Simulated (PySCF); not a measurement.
Gas-phase reaction: N₂H₂ + 3 InCl₂ + 5 H → 2 InCl₃.NH₃ + InH

Energies from PySCF, thermal terms from the rigid-rotor harmonic-oscillator model, ideal gas at 1 bar. † marks an energy on the PBE0/def2-TZVP geometry and frequencies; other levels use their own. Open shells (unrestricted): InCl₂ (multiplicity 2), H (multiplicity 2); the rest are closed-shell singlets. In: scalar-relativistic def2 core potential, no spin-orbit coupling. Adducts (InCl₃.NH₃) have no counterpoise correction, and HF, PBE, BLYP, B3LYP and PBE0 lack dispersion. InCl₂, InCl₃.NH₃, InH: computed as isolated molecules; such fragments, hydroxides, amides, oligomers or adducts are transient or little studied in the gas. The harmonic model lacks anharmonicity and excited electronic states, which grow with temperature; levels with a mode under 35 cm⁻¹ are left out. Soft modes under 120 cm⁻¹ make the harmonic entropy rough for InCl₂, InCl₃.NH₃.

ΔH° and ΔS° at 298 K: BLYP/def2-TZVP† -1594 kJ, -709 J/K; M06-2X/def2-TZVP† -1716 kJ, -709 J/K; PBE/def2-TZVP† -1616 kJ, -709 J/K; PBE0/def2-SVP† -1686 kJ, -709 J/K; PBE0/def2-TZVP -1670 kJ, -709 J/K; r2SCAN/def2-TZVP† -1691 kJ, -709 J/K.

Question: With the heat capacities included, give log10 K (1 bar) at 500, 600, 1400, 2000, 2500 K from BLYP/def2-TZVP†, M06-2X/def2-TZVP†, PBE/def2-TZVP†, PBE0/def2-SVP†, PBE0/def2-TZVP, r2SCAN/def2-TZVP†.

Answer: 
```json
[
 {"T (K)": "500", "BLYP/def2-TZVP†": "129.3", "M06-2X/def2-TZVP†": "142.0", "PBE/def2-TZVP†": "131.5", "PBE0/def2-SVP†": "138.9", "PBE0/def2-TZVP": "137.3", "r2SCAN/def2-TZVP†": "139.4"},
 {"T (K)": "600", "BLYP/def2-TZVP†": "101.4", "M06-2X/def2-TZVP†": "112.1", "PBE/def2-TZVP†": "103.3", "PBE0/def2-SVP†": "109.4", "PBE0/def2-TZVP": "108.1", "r2SCAN/def2-TZVP†": "109.8"},
 {"T (K)": "1400", "BLYP/def2-TZVP†": "21.7", "M06-2X/def2-TZVP†": "26.3", "PBE/def2-TZVP†": "22.5", "PBE0/def2-SVP†": "25.2", "PBE0/def2-TZVP": "24.6", "r2SCAN/def2-TZVP†": "25.3"},
 {"T (K)": "2000", "BLYP/def2-TZVP†": "3.9", "M06-2X/def2-TZVP†": "7.1", "PBE/def2-TZVP†": "4.4", "PBE0/def2-SVP†": "6.3", "PBE0/def2-TZVP": "5.9", "r2SCAN/def2-TZVP†": "6.4"},
 {"T (K)": "2500", "BLYP/def2-TZVP†": "-4.4", "M06-2X/def2-TZVP†": "-1.8", "PBE/def2-TZVP†": "-3.9", "PBE0/def2-SVP†": "-2.5", "PBE0/def2-TZVP": "-2.8", "r2SCAN/def2-TZVP†": "-2.4"}
]
```
